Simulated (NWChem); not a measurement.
|  | SMILES | formula | geometry optimised at |
|---|---|---|---|
| A | B(F)(I)O | BHOIF | PBE0/def2-SVP |
| B | [CH](=O)[GeH]([Cl])[Cl] | CH2Cl2GeO | PBE-D3(BJ)/def2-SVP |
| C | C(#[N]->[CuH])C | C2H4CuN | PBE0/def2-SVP |
| D | [OH][Pb][Br] | PbHOBr, singlet | PBE0/def2-SVP |

Rank by dipole moment, lowest first, as NWChem gives it at KT2/def2-SVP; def2 core potentials past Kr. Flexible species stand in one conformer each, which need not be the lowest.

B (0.40 D), A (2.09 D), D (4.69 D), C (8.07 D)
